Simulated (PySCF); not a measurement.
Gas-phase reaction: GeSe + GeH2 + 4 F2 → H2Se + 2 GeF4

Method: PySCF energies plus ideal-gas RRHO corrections (1 bar). † marks an energy on the PBE0/def2-TZVP geometry and frequencies; other levels use their own. MP2 freezes the core. 6-31G* has spherical d functions here. All species are closed-shell singlets. B3LYP is the form with VWN-RPA correlation. Ge, Se: all electrons, no relativistic terms. GeH2: computed as isolated molecules; such fragments, hydroxides, amides, oligomers or adducts are transient or little studied in the gas. MP2 isn't extrapolated to the basis-set limit; its ΔH°(298 K) is -2857.2 kJ in def2-SVP and -2936.9 kJ in def2-TZVPP. The harmonic model lacks anharmonicity and excited electronic states, which grow with temperature; levels with a mode under 35 cm⁻¹ are left out.

```json
[
 {"level": "B3LYP/6-31G*", "ΔE electronic, kJ": "-2586", "ΔH°(298 K), kJ": "-2565", "ΔS°(298 K), J/K": "-451", "ΔG°(1000 K), kJ": "-2123"},
 {"level": "B3LYP/def2-TZVP†", "ΔE electronic, kJ": "-2687", "ΔH°(298 K), kJ": "-2666", "ΔS°(298 K), J/K": "-450", "ΔG°(1000 K), kJ": "-2225"},
 {"level": "MP2/def2-TZVPP†", "ΔE electronic, kJ": "-2957", "ΔH°(298 K), kJ": "-2937", "ΔS°(298 K), J/K": "-450", "ΔG°(1000 K), kJ": "-2496"},
 {"level": "PBE/def2-TZVP†", "ΔE electronic, kJ": "-2603", "ΔH°(298 K), kJ": "-2583", "ΔS°(298 K), J/K": "-450", "ΔG°(1000 K), kJ": "-2142"},
 {"level": "PBE0/def2-SVP†", "ΔE electronic, kJ": "-2696", "ΔH°(298 K), kJ": "-2676", "ΔS°(298 K), J/K": "-450", "ΔG°(1000 K), kJ": "-2235"},
 {"level": "r2SCAN/def2-TZVP†", "ΔE electronic, kJ": "-2789", "ΔH°(298 K), kJ": "-2768", "ΔS°(298 K), J/K": "-450", "ΔG°(1000 K), kJ": "-2327"},
 {"level": "ωB97X-V/def2-TZVP†", "ΔE electronic, kJ": "-2804", "ΔH°(298 K), kJ": "-2783", "ΔS°(298 K), J/K": "-450", "ΔG°(1000 K), kJ": "-2342"}
]
```
ΔH° is lowest at MP2/def2-TZVPP† and highest at B3LYP/6-31G*. No reference value is set beside these.
